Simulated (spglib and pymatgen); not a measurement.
Simulated powder pattern, Co Kα, λ = 1.79026 Å (kinematic, ideal powder, no thermal factors, no anomalous dispersion; the 14 strongest lines at most, above 1 %, up to 2θ = 90°):

| 2θ (°) | I/Imax (%) |
|---|---|
| 16.79 | 60 |
| 23.75 | 54 |
| 33.89 | 68 |
| 33.95 | 46 |
| 38.10 | 32 |
| 41.85 | 51 |
| 48.60 | 100 |
| 48.73 | 81 |
| 48.77 | 69 |
| 54.83 | 15 |
| 57.76 | 20 |
| 66.18 | 17 |
| 71.32 | 37 |
| 81.22 | 19 |

To which candidate does the pattern belong?
A. Tm6FeBi2, P-62m (No. 189), a = b = 8.1929 Å, c = 4.1536 Å, α = β = 90.00°, γ = 120.00°
B. TmFe4B, P6/mmm (No. 191), a = b = 5.0308 Å, c = 7.0239 Å, α = β = 90.00°, γ = 120.00°
C. Tm(Al2Fe)4, I4/mmm (No. 139), a = b = 8.6720 Å, c = 5.0289 Å, α = β = γ = 90.00°
D. Tm(FeGe)2, I4/mmm (No. 139), a = b = 3.8732 Å, c = 10.8469 Å, α = β = γ = 90.00°

C, Tm(Al2Fe)4, I4/mmm (No. 139), a = b = 8.6720 Å, c = 5.0289 Å, α = β = γ = 90.00°

Other candidates: TmFe4B, DFT-relaxed, Materials Project mp-1102205; Tm6FeBi2, DFT-relaxed, Materials Project mp-1206935; Tm(FeGe)2, DFT-relaxed, Materials Project mp-4660.

Structure: Materials Project mp-1104873, relaxed with DFT. By spglib and pymatgen, symprec 0.01 Å.
